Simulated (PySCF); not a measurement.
## From computed data to an observable: entropy of an ideal gas

BH₃Na, SMILES [Na][BH3-], charge -1.

Geometry: PBE-D3(BJ)/def2-TZVPD.

PBE-D3(BJ)/def2-TZVPD run with PySCF gives the harmonic wavenumbers 164, 286, 286, 709, 1099, 1099, 2405, 2509, 2509 cm⁻¹ and the rotational temperatures 5.4775, 0.3648, 0.3648 K. The molar mass is 36.82 g/mol, the symmetry number 3, the spin multiplicity 1.

Work out the entropy at 298.15 K and 1 atm in the rigid-rotor, harmonic-oscillator model.


Translation (Sackur–Tetrode at 1 atm): S = R[1.5 ln M + 2.5 ln T − 1.16487] = 153.7 J/(mol K).
Rotation: q = (√π/σ) T^1.5/√(θA θB θC) = 3560, S = R[ln q + 3/2] = 80.5 J/(mol K).
Vibration: with u = 1.4388 ν/T, each mode gives R[u/(e^u − 1) − ln(1 − e^−u)]:
| ν (cm⁻¹) | modes | u | S (J/(mol K)) |
|---|---|---|---|
| 164 | 1 | 0.79 | 10.47 |
| 286 | 2 | 1.38 | 12.53 |
| 709 | 1 | 3.42 | 1.24 |
| 1099 | 2 | 5.30 | 0.52 |
The stiffer modes add less than 0.005 each. Sum 24.8 J/(mol K).
Spin: R ln 1 = 0.0 J/(mol K).
Total 259.0 J/(mol K); the program's own thermochemistry gives 259.0. Translation makes up 59 % and vibration 10 %. Anharmonicity, hindered rotation and orbital degeneracy are left out.
